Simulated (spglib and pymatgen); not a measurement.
Li2CoSiO4: orthorhombic, a = 10.7893 Å, b = 6.3182 Å, c = 5.0135 Å, α = 90.00°, β = 90.00°, γ = 90.00°.

Give the spacings of the planes (301) and (2 -2 3) and the angle between them.

d(301) = 2.922 Å, d(2 -2 3) = 1.425 Å, angle between normals 44.6°; both lie in the zone [2 -7 -6].

Give the spacings of the planes (111) and (-1 -1 3) and the angle between them.

d(111) = 3.690 Å, d(-1 -1 3) = 1.598 Å, angle between normals 59.6°; both lie in the zone [1 -1 0].

Compute d for (-2 0 3) and (133) and their interplanar angle.

d(-2 0 3) = 1.596 Å, d(133) = 1.300 Å, angle between normals 45.0°; both lie in the zone [-3 3 -2].

Coordinates from mp-561743 of the Materials Project (computed, not measured). By spglib and pymatgen, symprec 0.01 Å.
